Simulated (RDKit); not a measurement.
Job for RDKit: UFF on CH2F2 (SMILES FCF).

```python
from rdkit import Chem
from rdkit.Chem import AllChem, rdDetermineBonds

blocks = [
'''5

F     0.74963828    1.21835786    3.31667904
C     0.34316488    0.08497525    3.95894824
F    -1.00165924   -0.04553936    3.78808255
H     0.55228198    0.19638070    5.02391901
H     0.83904614   -0.77037070    3.49946562
''',
]
mol = None
for b in blocks:
    f = Chem.MolFromXYZBlock(b)
    rdDetermineBonds.DetermineBonds(f, charge=0)
    mol = f if mol is None else Chem.CombineMols(mol, f)
Chem.SanitizeMol(mol)
print(Chem.MolToSmiles(Chem.RemoveHs(mol)))
ff = AllChem.UFFGetMoleculeForceField(mol, vdwThresh=100.0, ignoreInterfragInteractions=False)
e = ff.CalcEnergy()
print(f'UFF energy {e:.6f} kcal/mol')
```

The log:

```
FCF
UFF energy 0.828341 kcal/mol
```

The run finished.

Cost: about 0.020 core-seconds (a rough figure).
